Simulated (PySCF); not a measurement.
Gas-phase reaction: 2 NH₂ + 2 Si + H₃SiNH₂ → 3 HSiNH₂

Energies from PySCF, thermal terms from the rigid-rotor harmonic-oscillator model, ideal gas at 1 bar. † marks an energy on the PBE0/def2-TZVP geometry and frequencies; other levels use their own. CCSD(T) freezes the core. Open shells (unrestricted): NH₂ (multiplicity 2), Si (multiplicity 3, electronic degeneracy 9); the rest are closed-shell singlets. Spin-orbit splitting is ignored; it lowers the true energy and changes the entropy of Si. H₃SiNH₂, HSiNH₂: computed as isolated molecules; such fragments, hydroxides, amides, oligomers or adducts are transient or little studied in the gas. CCSD(T) isn't extrapolated to the basis-set limit; its ΔH°(298 K) is -820.2 kJ in def2-SVP and -859.6 kJ in def2-TZVPP. The harmonic model lacks anharmonicity and excited electronic states, which grow with temperature; levels with a mode under 35 cm⁻¹ are left out. Internal rotation in H₃SiNH₂, HSiNH₂ is treated as a harmonic vibration of one conformer, which makes the entropy rough.

```tsv
level	ΔE electronic, kJ	ΔH°(298 K), kJ	ΔS°(298 K), J/K	ΔG°(1000 K), kJ
BLYP/def2-TZVP†	-908	-889	-255	-627
CCSD(T)/def2-SVP†	-839	-820	-255	-559
PBE0/def2-TZVP	-888	-869	-255	-608
r2SCAN/def2-TZVP†	-874	-854	-255	-593
ωB97X-V/def2-TZVP†	-924	-904	-255	-643
```
ΔH° is lowest at ωB97X-V/def2-TZVP† and highest at CCSD(T)/def2-SVP†. No reference value is set beside these.
